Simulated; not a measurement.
All values below come from frozen-core CCSD(T)/def2-SVPD // B3LYP-D3(BJ)/def2-SVP run with an electronic-structure code. The restricted HF reference is unstable towards unrestricted orbitals.

Input for the program:
```yaml
crystal:
  periodic: [false, false, false]
  atoms:
    - { symbol: Ga, position_ang: [0.000783, -0.001083, -0.000739] }
    - { symbol: Al, position_ang: [-1.269556, 2.039456, 1.14959] }
    - { symbol: Al, position_ang: [0.834555, 2.44455, -0.654087] }
    - { symbol: Al, position_ang: [-0.837454, -2.443794, 0.655823] }
    - { symbol: Al, position_ang: [1.613012, -1.431937, 1.563531] }
    - { symbol: Al, position_ang: [-1.613704, 1.431077, -1.563411] }
    - { symbol: Al, position_ang: [1.346025, 1.34145, 1.866432] }
    - { symbol: Al, position_ang: [-0.787369, -0.35311, 2.52042] }
    - { symbol: Al, position_ang: [1.268383, -2.042096, -1.148069] }
    - { symbol: Al, position_ang: [-1.345678, -1.339462, -1.87093] }
    - { symbol: Al, position_ang: [0.789938, 0.355585, -2.519303] }
    - { symbol: Al, position_ang: [2.618197, 0.297606, -0.398389] }
    - { symbol: Al, position_ang: [-2.617131, -0.29834, 0.399133] }
basis:
  gaussian: { orbitals: def2-SVPD }
correlation:
  method: ccsd_t
total_charge: -1
```

Output:

```
Functional definition: HF
2905 factors; integrals over basis functions are off by at most 1.9e-4 eV
mean field evaluation 1: about -131295.9274 eV, gradient 1.5e1 eV
mean field evaluation 2: about -131296.1398 eV, gradient 1.5e1 eV
mean field evaluation 4: about -131297.5553 eV, gradient 3.6e0 eV
mean field evaluation 8: about -131297.6177 eV, gradient 1.5e-1 eV
mean field evaluation 16: about -131297.3610 eV, gradient 8.4e-1 eV
a density is far from that of the atoms, so the factors are made again for it
2906 factors; integrals over basis functions are off by at most 1.9e-4 eV
mean field evaluation 32: about -131297.6178 eV, gradient 1.2e-4 eV
mean field -131297.61779324 eV, -4825.0984571797 hartree, gradient 2.0e-6 eV, S^2 0.000000; 1 other end points of the search recorded, 0 dependent functions left out; unrestricted orbitals would lower it
69 core orbitals not correlated
reference -131297.61779324 eV, -4825.0984571797 hartree; 25, 25 occupied and 232, 232 virtual orbitals, 2906 factors
second order -38.24042675 eV of doubles, -0.00000000 eV of singles
cycle   1  -26.07877709 eV  change     1.2e1 eV  update   7.5e-1
cycle   2  -31.81525892 eV  change    -5.7e0 eV  update   5.9e-1
cycle   3  -32.08874140 eV  change   -2.7e-1 eV  update   5.1e-2
cycle   4  -32.06157431 eV  change    2.7e-2 eV  update   1.8e-2
cycle   5  -32.09371901 eV  change   -3.2e-2 eV  update   8.9e-3
cycle   6  -32.11208106 eV  change   -1.8e-2 eV  update   3.2e-3
cycle   7  -32.10346754 eV  change    8.6e-3 eV  update   1.7e-3
cycle   8  -32.10183772 eV  change    1.6e-3 eV  update   4.6e-4
cycle   9  -32.10272150 eV  change   -8.8e-4 eV  update   2.5e-4
cycle  10  -32.10321265 eV  change   -4.9e-4 eV  update   1.1e-4
cycle  11  -32.10320073 eV  change    1.2e-5 eV  update   3.2e-5
perturbative correction -4.26927702 eV, -0.1568930367 hartree
Total energy: -131333.99027099 eV, -4826.4351210828 hartree
```

Cost: very roughly 30 core-minutes.
